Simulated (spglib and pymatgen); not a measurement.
## Gd(SiPt)2 in P4/nmm

Space group P4/nmm, origin choice 1 (No. 129); a = 4.194 Å, b = 4.194 Å, c = 9.850 Å, α = 90.00°, β = 90.00°, γ = 90.00°

```tsv
atom	site	symmetry	x	y	z
Gd	2c	4mm	0.0000	0.5000	0.2545
Si	2c	4mm	0.5000	0.0000	0.1333
Si	2b	-4m2	0.5000	0.5000	0.5000
Pt	2c	4mm	0.5000	0.0000	0.3764
Pt	2a	-4m2	0.0000	0.0000	0.0000
```

Question: What layers does a cut along (001) meet, and what is the surface unit cell?

Answer: Surface mesh 4.194 Å × 4.194 Å, angle 90.0°, area 17.59 Å². The stacking repeats (up to a lateral shift) every 9.850 Å. Layers (atoms within 0.1 Å grouped), per mesh:

| layer | height (Å) | atoms | gap to next (Å) |
|---|---|---|---|
| 1 | 0.00 | Si | 1.19 |
| 2 | 1.19 | Gd | 1.20 |
| 3 | 2.40 | Pt | 1.22 |
| 4 | 3.61 | Si2 | 1.22 |
| 5 | 4.83 | Pt | 1.20 |
| 6 | 6.03 | Gd | 1.19 |
| 7 | 7.22 | Si | 1.31 |
| 8 | 8.54 | Pt2 | 1.31 |

Structure: Materials Project mp-637220, relaxed with DFT. Worked out with spglib and pymatgen to 0.01 Å.
